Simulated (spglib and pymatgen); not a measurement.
**Ca(AlZn)2 in I4/mmm**

Space group I4/mmm (No. 139); a = 4.081 Å, b = 4.081 Å, c = 11.393 Å, α = 90.00°, β = 90.00°, γ = 90.00°

| atom | site | symmetry | x | y | z |
|---|---|---|---|---|---|
| Ca | 2a | 4/mmm | 0.0000 | 0.0000 | 0.0000 |
| Al | 4d | -4m2 | 0.0000 | 0.5000 | 0.2500 |
| Zn | 4e | 4mm | 0.0000 | 0.0000 | 0.3919 |

### Question
Do the factor-group analysis of the Γ-point phonons.

### Answer
Point group 4/mmm, 5 atoms in the primitive cell, 15 modes. Γ = A1g + B1g + 2Eg + 3A2u + 3Eu. Acoustic: A2u + Eu. IR active: 2A2u + 2Eu. Raman active: A1g + B1g + 2Eg. Silent: none. (Labels as in phonopy's character tables, standard setting.)

### Question
Can this crystal be polar, piezoelectric or chiral, and how many independent tensor components has it?

### Answer
```
Property                                                                                Value
------------------------  -------------------------------------------------------------------
Point group                                                                             4/mmm
Centre of inversion                                                                       yes
Chiral (Sohncke) group                                                                     no
Spontaneous polarisation                                                            forbidden
Dielectric tensor                                       2 independent; non-zero ε11, ε22, ε33
Piezoelectric tensor                                                                 all zero
Elastic tensor            6 independent; non-zero C11, C12, C13, C22, C23, C33, C44, C55, C66
```

(Cartesian frame: a along x, b in the xy plane; Voigt indices.)

The structure is the DFT-relaxed one (GGA, GGA+U or r2SCAN) of Materials Project entry mp-30175. (spglib and pymatgen; tolerance 0.01 Å.)
